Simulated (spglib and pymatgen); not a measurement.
# Y₂Fe₁₇ in R-3m

Space group R-3m, hexagonal axes (No. 166); a = b = 8.549 Å, c = 12.328 Å, α = β = 90.00°, γ = 120.00°

| atom | site | symmetry | x | y | z |
|---|---|---|---|---|---|
| Y | 6c | 3m | 0.0000 | 0.0000 | 0.3396 |
| Fe | 9d | .2/m | 0.5000 | 0.5000 | 0.5000 |
| Fe | 18f | .2 | 0.0000 | 0.2933 | 0.0000 |
| Fe | 18h | .m | 0.5004 | 0.0009 | 0.1550 |
| Fe | 6c | 3m | 0.0000 | 0.0000 | 0.0965 |

What layers does a cut along (110) meet, and what is the surface unit cell?

Surface mesh 6.423 Å × 9.587 Å, angle 98.8°, area 60.85 Å². The stacking repeats (up to a lateral shift) every 4.275 Å. Layers (atoms within 0.1 Å grouped), per mesh:

| layer | height (Å) | atoms | gap to next (Å) |
|---|---|---|---|
| 1 | 0.00 | Fe5 Y2 | 1.25 |
| 2 | 1.25 | Fe2 | 0.51 |
| 3 | 1.77 | Fe | 0.37 |
| 4 | 2.14 | Fe6 | 0.37 |
| 5 | 2.51 | Fe | 0.51 |
| 6 | 3.02 | Fe2 | 1.25 |

Structure: Materials Project mp-1105569, relaxed with DFT. (spglib and pymatgen; tolerance 0.01 Å.)
